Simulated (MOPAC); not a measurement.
Job for MOPAC: PM6 on CH6GeO (SMILES [CH3][GeH2][OH]), a point of a bond scan (R = 1.058 Å).

```
PM6 1SCF PRECISE CHARGE=0 THREADS=1
CH6GeO

Ge    -0.09613981 1     0.34000027 1     0.08423690 1
C      1.65913605 1    -0.52982776 1     0.11738673 1
O     -1.33293582 1    -0.80132518 1    -0.55358227 1
H     -0.14480260 1     1.51236936 1    -0.90726251 1
H     -0.51197680 1     0.79413728 1     1.50267661 1
H      1.64843342 1    -1.37892708 1     0.80094309 1
H      2.42394875 1     0.17363483 1     0.44922250 1
H      1.91366738 1    -0.88400658 1    -0.88097738 1
H     -1.56524511 1    -1.57828069 1     0.12592812 1
```

The log:

```
*******************************************************************************
 **                                                                           **
 **                              MOPAC v23.2.5                                **
 **                                                                           **
 *******************************************************************************
 ** MOPAC's Digital Object Identifier: https://doi.org/10.5281/zenodo.6511958 **
 **                                                                           **
 ** Please cite the open-source release paper for use of this MOPAC version:  **
 ** J. E. Moussa and J. J. P. Stewart (2026)                                  **
 ** MOPAC: An open-source semiempirical molecular orbital program             **
 ** J. Open Source Softw., 11(119), 8025, https://doi.org/10.21105/joss.08025 **
 *******************************************************************************

                              PM6 CALCULATION RESULTS

 *******************************************************************************
 *  PM6        - The PM6 Hamiltonian to be used
 *
 *
 *
 *                 CHARGE ON SYSTEM = 0
 *
 *
 *
 *  PRECISE    - TIGHTER CRITERIA TO BE USED
 *  1SCF       - DO 1 SCF AND THEN STOP
 *  THREADS=1  - MULTI-THREADING NOT USED
 *  T=         - A TIME OF 172800.0 SECONDS REQUESTED
 *  DUMP=N     - RESTART FILE WRITTEN EVERY 7200.0 SECONDS REQUESTED
 *******************************************************************************
PM6 1SCF PRECISE CHARGE=0 THREADS=1
 CH6GeO

   ATOM   CHEMICAL          X               Y               Z
  NUMBER   SYMBOL      (ANGSTROMS)     (ANGSTROMS)     (ANGSTROMS)

     1      Ge         -0.09613981  *   0.34000027  *   0.08423690  *
     2       C          1.65913605  *  -0.52982776  *   0.11738673  *
     3       O         -1.33293582  *  -0.80132518  *  -0.55358227  *
     4       H         -0.14480260  *   1.51236936  *  -0.90726251  *
     5       H         -0.51197680  *   0.79413728  *   1.50267661  *
     6       H          1.64843342  *  -1.37892708  *   0.80094309  *
     7       H          2.42394875  *   0.17363483  *   0.44922250  *
     8       H          1.91366738  *  -0.88400658  *  -0.88097738  *
     9       H         -1.56524511  *  -1.57828069  *   0.12592812  *



          CARTESIAN COORDINATES

    NO.       ATOM           X           Y           Z

     1        Ge         -0.0961      0.3400      0.0842
     2         C          1.6591     -0.5298      0.1174
     3         O         -1.3329     -0.8013     -0.5536
     4         H         -0.1448      1.5124     -0.9073
     5         H         -0.5120      0.7941      1.5027
     6         H          1.6484     -1.3789      0.8009
     7         H          2.4239      0.1736      0.4492
     8         H          1.9137     -0.8840     -0.8810
     9         H         -1.5652     -1.5783      0.1259

 General Reference for PM6:
 "Optimization of Parameters for Semiempirical Methods V: Modification of NDDO Approximations
 and Application to 70 Elements", J. J. P. Stewart, J. Mol. Mod., 13, 1173-1213 (2007)
 URL: https://link.springer.com/article/10.1007/s00894-007-0233-4

           Empirical Formula: C H6 O Ge  =     9 atoms



      MOLECULAR POINT GROUP   :   C1


      RHF CALCULATION, NO. OF DOUBLY OCCUPIED LEVELS = 10


 -------------------------------------------------------------------------------
 PM6 1SCF PRECISE CHARGE=0 THREADS=1
 CH6GeO



     1SCF WAS SPECIFIED, SO BFGS WAS NOT USED
     SCF FIELD WAS ACHIEVED


                              PM6 CALCULATION
                                                       MOPAC v23.2.5 Linux




          FINAL HEAT OF FORMATION =        -40.71895 KCAL/MOL =    -170.36810 KJ/MOL


          COSMO AREA              =        106.25 SQUARE ANGSTROMS
          COSMO VOLUME            =         93.25 CUBIC ANGSTROMS

          IONIZATION POTENTIAL    =         10.176395 EV
          HOMO LUMO ENERGIES (EV) =        -10.176  0.943
          NO. OF FILLED LEVELS    =         10
          MOLECULAR WEIGHT        =        106.6478         POINT GROUP:  C1

          MOLECULAR DIMENSIONS (Angstroms)

            Atom       Atom       Distance
            H     9    H     7     4.36891
            H     6    H     4     3.75872
            H     8    H     5     3.34746


          SCF CALCULATIONS        =          1





   ATOM   CHEMICAL          X               Y               Z
  NUMBER   SYMBOL      (ANGSTROMS)     (ANGSTROMS)     (ANGSTROMS)

     1      Ge         -0.09613981  *   0.34000027  *   0.08423690  *
     2       C          1.65913605  *  -0.52982776  *   0.11738673  *
     3       O         -1.33293582  *  -0.80132518  *  -0.55358227  *
     4       H         -0.14480260  *   1.51236936  *  -0.90726251  *
     5       H         -0.51197680  *   0.79413728  *   1.50267661  *
     6       H          1.64843342  *  -1.37892708  *   0.80094309  *
     7       H          2.42394875  *   0.17363483  *   0.44922250  *
     8       H          1.91366738  *  -0.88400658  *  -0.88097738  *
     9       H         -1.56524511  *  -1.57828069  *   0.12592812  *

                             CARTESIAN COORDINATES

   1   Ge       -0.096139810     0.340000270     0.084236900
   2    C        1.659136050    -0.529827760     0.117386730
   3    O       -1.332935820    -0.801325180    -0.553582270
   4    H       -0.144802600     1.512369360    -0.907262510
   5    H       -0.511976800     0.794137280     1.502676610
   6    H        1.648433420    -1.378927080     0.800943090
   7    H        2.423948750     0.173634830     0.449222500
   8    H        1.913667380    -0.884006580    -0.880977380
   9    H       -1.565245110    -1.578280690     0.125928120


           Empirical Formula: C H6 O Ge  =     9 atoms



      MOLECULAR POINT GROUP   :   C1


                  EIGENVALUES
 -26.94094 -24.47193 -18.64200 -15.93448 -14.09557 -13.85088 -12.28237 -12.17877
 -10.90814 -10.17640   0.94284   1.74887   2.75198   2.94677   5.07892   5.82815
   5.94009   6.97319


              NET ATOMIC CHARGES AND DIPOLE CONTRIBUTIONS

  ATOM NO.   TYPE          CHARGE      No. of ELECS.   s-Pop       p-Pop
    1         Ge           0.501614        3.4984     1.16446     2.33392
    2          C          -0.684823        4.6848     1.09630     3.58853
    3          O          -0.721121        6.7211     1.79754     4.92358
    4          H           0.044732        0.9553     0.95527
    5          H           0.002648        0.9974     0.99735
    6          H           0.171351        0.8286     0.82865
    7          H           0.169580        0.8304     0.83042
    8          H           0.180569        0.8194     0.81943
    9          H           0.335449        0.6646     0.66455
 DIPOLE           X         Y         Z       TOTAL
 POINT-CHG.     1.359     1.369     2.022     2.795
 HYBRID        -0.013    -0.742     0.069     0.746
 SUM            1.346     0.627     2.091     2.565


          ATOMIC ORBITAL ELECTRON POPULATIONS

     Atom    s        px        py        pz
    1 Ge   1.16446   0.67174   0.75783   0.90435
    2  C   1.09630   1.18274   1.19939   1.20639
    3  O   1.79754   1.73644   1.55607   1.63107
    4  H   0.95527
    5  H   0.99735
    6  H   0.82865
    7  H   0.83042
    8  H   0.81943
    9  H   0.66455

 **********************
 *                    *
 * JOB ENDED NORMALLY *
 *                    *
 **********************




 == MOPAC DONE ==
```

The run finished.

Cost: very roughly 0.010 core-seconds.
